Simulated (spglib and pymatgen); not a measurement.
Simulated powder pattern, Cu Kα, λ = 1.54184 Å (kinematic, ideal powder, no thermal factors, no anomalous dispersion; the 14 strongest lines at most, above 1 %, up to 2θ = 90°):

```json
[
 {"2θ (°)": "22.29", "I/Imax (%)": "5.6"},
 {"2θ (°)": "31.73", "I/Imax (%)": "100"},
 {"2θ (°)": "39.12", "I/Imax (%)": "3.2"},
 {"2θ (°)": "45.49", "I/Imax (%)": "20"},
 {"2θ (°)": "51.22", "I/Imax (%)": "1.5"},
 {"2θ (°)": "56.52", "I/Imax (%)": "34"},
 {"2θ (°)": "66.29", "I/Imax (%)": "11"},
 {"2θ (°)": "75.36", "I/Imax (%)": "13"},
 {"2θ (°)": "84.08", "I/Imax (%)": "3.6"}
]
```

Problem. Which structure gives this pattern?
(A) K2MgH4, I4/mmm (No. 139), a = b = 4.0089 Å, c = 13.5529 Å, α = β = γ = 90.00°
(B) Mg2FeH6, Fm-3m (No. 225), a = b = c = 6.3551 Å, α = β = γ = 90.00°
(C) KMgF3, Pm-3m (No. 221), a = b = c = 3.9785 Å, α = β = γ = 90.00°
(D) KMgH3, Pm-3m (No. 221), a = b = c = 3.9881 Å, α = β = γ = 90.00°

Solution. D, KMgH3, Pm-3m (No. 221), a = b = c = 3.9881 Å, α = β = γ = 90.00°

Other candidates: Mg2FeH6, DFT-relaxed, Materials Project mp-23804; KMgF3, DFT-relaxed, Materials Project mp-3448; K2MgH4, DFT-relaxed, Materials Project mp-23956.

Coordinates from mp-23737 of the Materials Project (computed, not measured). (spglib and pymatgen; tolerance 0.01 Å.)
